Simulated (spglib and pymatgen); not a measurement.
CaMoO$_{3}$: orthorhombic, a = 5.6319 Å, b = 7.8073 Å, c = 5.4252 Å, α = 90.00°, β = 90.00°, γ = 90.00°.

Task: Compute d for (122) and (-1 2 3) and their interplanar angle.

Result: d(122) = 2.071 Å, d(-1 2 3) = 1.575 Å, angle between normals 39.1°; both lie in the zone [2 -5 4].

Task: Give the spacings of the planes (131) and (1 3 -2) and the angle between them.

Result: d(131) = 2.166 Å, d(1 3 -2) = 1.782 Å, angle between normals 64.6°; both lie in the zone [-3 1 0].

Task: Give the spacings of the planes (3 3 -2) and (311) and the angle between them.

Result: d(3 3 -2) = 1.328 Å, d(311) = 1.730 Å, angle between normals 52.5°; both lie in the zone [5 -9 -6].

Coordinates from mp-19012 of the Materials Project (computed, not measured). By spglib and pymatgen, symprec 0.01 Å.
